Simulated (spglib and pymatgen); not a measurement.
Simulated powder pattern, Fe Kα, λ = 1.93735 Å (kinematic, ideal powder, no thermal factors, no anomalous dispersion; the 14 strongest lines at most, above 1 %, up to 2θ = 90°):

```json
[
 {"2θ (°)": "17.01", "I/Imax (%)": "38"},
 {"2θ (°)": "27.95", "I/Imax (%)": "50"},
 {"2θ (°)": "32.90", "I/Imax (%)": "30"},
 {"2θ (°)": "34.41", "I/Imax (%)": "64"},
 {"2θ (°)": "39.94", "I/Imax (%)": "100"},
 {"2θ (°)": "43.70", "I/Imax (%)": "16"},
 {"2θ (°)": "49.45", "I/Imax (%)": "23"},
 {"2θ (°)": "52.67", "I/Imax (%)": "10.0"},
 {"2θ (°)": "57.76", "I/Imax (%)": "70"},
 {"2θ (°)": "65.36", "I/Imax (%)": "10"},
 {"2θ (°)": "68.99", "I/Imax (%)": "25"},
 {"2θ (°)": "72.53", "I/Imax (%)": "25"},
 {"2θ (°)": "79.42", "I/Imax (%)": "13"},
 {"2θ (°)": "86.16", "I/Imax (%)": "12"}
]
```

Problem. To which candidate does the pattern belong?
A) Cs2KBiBr6, Fm-3m (No. 225), a = b = c = 12.0830 Å, α = β = γ = 90.00°
B) Cs2InBiBr6, Fm-3m (No. 225), a = b = c = 11.9506 Å, α = β = γ = 90.00°
C) Cs2LiBiBr6, Fm-3m (No. 225), a = b = c = 11.3457 Å, α = β = γ = 90.00°
D) Cs2TlBiBr6, Fm-3m (No. 225), a = b = c = 12.0981 Å, α = β = γ = 90.00°

Solution. C, Cs2LiBiBr6, Fm-3m (No. 225), a = b = c = 11.3457 Å, α = β = γ = 90.00°

Other candidates: Cs2TlBiBr6, DFT-relaxed, Materials Project mp-1112498; Cs2KBiBr6, DFT-relaxed, Materials Project mp-1112789; Cs2InBiBr6, DFT-relaxed, Materials Project mp-1112892.

Structure: Materials Project mp-1111865, relaxed with DFT. (spglib and pymatgen; tolerance 0.01 Å.)
